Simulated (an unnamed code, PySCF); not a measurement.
Gas-phase reaction (SMILES): COB(OC)N(C)C [N-dimethoxyboranyl-N-methylmethanamine] + 7 [H][H] (H2) -> B (BH3) + 4 C (CH4) + N (NH3) + 2 O (H2O); energy of full hydrogenation.

Geometries: B3LYP-D3(BJ)/def2-TZVP minima from the unnamed code, one conformer each, not searched for the lowest. Correlated levels leave the core frozen unless marked. No spin-orbit coupling. No relativistic terms. Basis-set limits of correlation are two-point, X^-3; Hartree-Fock from the larger set. [CCSD(T)-MP2]/basis is that difference in the basis named. Thermal terms are rigid-rotor harmonic-oscillator values from B3LYP-D3(BJ) frequencies (unnamed code or PySCF) at 298.15 K and 1 atm. 1 Eh = 627.5095 kcal/mol.

| species | E, RI-MP2/CBS(cc-pVTZ,cc-pVQZ)+[CCSD(T)-MP2]/cc-pVTZ (unnamed code) (Eh) | E, B3LYP-D3(BJ)/def2-TZVPD (unnamed code + dftd3) (Eh) | H - E (Eh) |
|---|---|---|---|
| COB(OC)N(C)C | -389.37510 | -389.99929 | 0.18473 |
| [H][H] (H2) | -1.17529 | -1.17983 | 0.01336 |
| B (BH3) | -26.55181 | -26.62529 | 0.03008 |
| C (CH4) | -40.46125 | -40.53958 | 0.04840 |
| N (NH3) | -56.50668 | -56.58902 | 0.03799 |
| O (H2O) | -76.37659 | -76.46738 | 0.02495 |

Work out ΔE and ΔH at 298.15 K at the first level, then ΔH at the second.


1. ΔE = [(-26.55181) + 4×(-40.46125) + (-56.50668) + 2×(-76.37659)] - [(-389.37510) + 7×(-1.17529)] = -0.05454 Eh = -34.2 kcal/mol at RI-MP2/CBS(cc-pVTZ,cc-pVQZ)+[CCSD(T)-MP2]/cc-pVTZ.
2. The terms H - E add up to 0.03332 Eh, so ΔH = (-0.05454 + (0.03332))×627.5095 = -13.3 kcal/mol.
3. At B3LYP-D3(BJ)/def2-TZVPD the same steps give ΔE = -30.9 and ΔH = -10.0 kcal/mol, a shift of +3.3 from the first level.
4. These values are not checked against measurement here, since the tables used lack a sound gas-phase enthalpy of formation for at least one species.
